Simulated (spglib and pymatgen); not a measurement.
## Sc2P7Ru12: one structure

Space group P-6 (No. 174); a = 9.2923 Å, b = 9.2923 Å, c = 3.8953 Å, α = 90.00°, β = 90.00°, γ = 120.00°

```csv
atom,site,symmetry,x,y,z
Sc,1a,-6..,0.0000,0.0000,0.0000
Sc,1f,-6..,0.6667,0.3333,0.5000
P,3j,m..,0.4535,0.0692,0.0000
P,1d,-6..,0.3333,0.6667,0.5000
P,3k,m..,0.2158,0.2396,0.5000
Ru,3j,m..,0.3867,0.2740,0.0000
Ru,3j,m..,0.2109,0.4587,0.0000
Ru,3k,m..,0.0595,0.5574,0.5000
Ru,3k,m..,0.2649,0.0253,0.5000
```

Question: Compute the powder pattern for Cu Kα radiation (λ = 1.54184 Å).

Answer: Simulated powder pattern, Cu Kα, λ = 1.54184 Å (kinematic, ideal powder, no thermal factors, no anomalous dispersion; the 30 strongest lines at most, above 1 %, up to 2θ = 90°):

| 2θ (°) | d (Å) | I/Imax (%) | hkl |
|---|---|---|---|
| 10.99 | 8.047 | 15 | (1 0 -1 0) |
| 19.10 | 4.646 | 11 | (1 1 -2 0) |
| 22.09 | 4.024 | 2.9 | (2 0 -2 0) |
| 29.36 | 3.042 | 12 | (1 2 -3 0)+(2 1 -3 0) |
| 29.93 | 2.985 | 7.2 | (1 1 -2 1) |
| 31.98 | 2.799 | 4.7 | (2 0 -2 1) |
| 37.52 | 2.397 | 100 | (1 2 -3 1)+(2 1 -3 1) |
| 40.41 | 2.232 | 6.3 | (3 1 -4 0)+(1 3 -4 0) |
| 40.85 | 2.209 | 12 | (3 0 -3 1) |
| 45.06 | 2.012 | 11 | (4 0 -4 0) |
| 46.63 | 1.948 | 22 | (0002) |
| 46.92 | 1.937 | 25 | (3 1 -4 1)+(1 3 -4 1) |
| 49.36 | 1.846 | 13 | (2 3 -5 0)+(3 2 -5 0) |
| 51.10 | 1.788 | 5.4 | (4 0 -4 1) |
| 52.08 | 1.756 | 18 | (4 1 -5 0)+(1 4 -5 0) |
| 55.05 | 1.668 | 3.3 | (2 3 -5 1)+(3 2 -5 1) |
| 56.07 | 1.640 | 3.7 | (1 2 -3 2)+(2 1 -3 2) |
| 63.38 | 1.467 | 3.1 | (3 1 -4 2)+(1 3 -4 2) |
| 65.94 | 1.417 | 5.0 | (2 4 -6 1)+(4 2 -6 1) |
| 66.86 | 1.399 | 6.4 | (4 0 -4 2) |
| 70.25 | 1.340 | 8.9 | (2 3 -5 2)+(3 2 -5 2) |
| 72.47 | 1.304 | 13 | (4 1 -5 2)+(1 4 -5 2) |
| 74.88 | 1.268 | 4.5 | (6 0 -6 1) |
| 75.96 | 1.253 | 3.9 | (4 3 -7 1)+(3 4 -7 1) |
| 78.12 | 1.223 | 5.2 | (5 2 -7 1)+(2 5 -7 1) |
| 80.42 | 1.194 | 10 | (1 2 -3 3)+(2 1 -3 3) |
| 82.39 | 1.170 | 5.1 | (1 6 -7 1)+(6 1 -7 1) |
| 86.77 | 1.122 | 4.2 | (3 1 -4 3)+(1 3 -4 3) |
| 88.72 | 1.103 | 5.1 | (3 5 -8 1)+(7 0 -7 1) |
| 89.57 | 1.094 | 3.1 | (4 3 -7 2)+(3 4 -7 2) |

Structure: Materials Project mp-17042, relaxed with DFT. By spglib and pymatgen, symprec 0.01 Å.
